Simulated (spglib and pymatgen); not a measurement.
# GdAlNi4 structure problem

The cell below is in an arbitrary setting: basis, origin, orientation and order of atoms are not standard.

```xyz
6
Lattice="-2.4986 -4.1951 0.0000 4.9972 0.0000 3.9858 2.4986 4.1951 3.9858" Properties=species:S:1:pos:R:3 pbc="T T T"
Al     0.5905    -0.2775     1.5263
Gd     3.0891    -0.2775     3.5192
Ni    -0.6588    -2.3751     1.5263
Ni     0.5905    -1.6898     3.5192
Ni     4.3384     1.8200     5.5121
Ni     5.5877     1.1347     7.5050
```

Reduce this cell to its standard setting and name the space group.

Orthorhombic, point group mmm, Pearson symbol oS12; the primitive cell holds 6 atoms. Sites, in one of the equivalent choices of origin:

Space group Cmmm (No. 65); a = 4.9972 Å, b = 8.3902 Å, c = 3.9858 Å, α = β = γ = 90.00°

| atom | site | symmetry | x | y | z |
|---|---|---|---|---|---|
| Gd | 2b | mmm | 0.0000 | 0.5000 | 0.0000 |
| Al | 2d | mmm | 0.5000 | 0.5000 | 0.5000 |
| Ni | 4i | m2m | 0.0000 | 0.1683 | 0.0000 |
| Ni | 4f | ..2/m | 0.2500 | 0.2500 | 0.5000 |

Coordinates from mp-1224779 of the Materials Project (computed, not measured). Worked out with spglib and pymatgen to 0.01 Å.
